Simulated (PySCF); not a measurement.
Gas-phase reaction: AlCl + C4H10 (isobutane) → AlH(CH3)2 + C2H3Cl

Method: PySCF energies plus ideal-gas RRHO corrections (1 bar). † marks an energy on the PBE0/def2-TZVP geometry and frequencies; other levels use their own. CCSD(T) freezes the core. All species are closed-shell singlets. Methyl groups turn as free rotors in AlH(CH3)2. AlH(CH3)2: computed as isolated molecules; such fragments, hydroxides, amides, oligomers or adducts are transient or little studied in the gas. CCSD(T) isn't extrapolated to the basis-set limit. The harmonic model lacks anharmonicity and excited electronic states, which grow with temperature; levels with a mode under 35 cm⁻¹ are left out. Internal rotation in C4H10 (isobutane) is treated as a harmonic vibration of one conformer, which makes the entropy rough.

ΔH° and ΔS° at 298 K: CCSD(T)/def2-SVP† 244 kJ, 54 J/K; HF/def2-TZVP† 218 kJ, 54 J/K; PBE/def2-SVP 215 kJ, 56 J/K.

**Question.** With the heat capacities included, give log10 K (1 bar) at 500, 800, 1000, 2000, 2500 K from CCSD(T)/def2-SVP†, HF/def2-TZVP†, PBE/def2-SVP.

**Answer.** 
```csv
T (K),CCSD(T)/def2-SVP†,HF/def2-TZVP†,PBE/def2-SVP
500,-22.6,-19.9,-19.5
800,-12.9,-11.2,-10.9
1000,-9.6,-8.3,-8.1
2000,-3.2,-2.5,-2.4
2500,-2.0,-1.4,-1.3
```
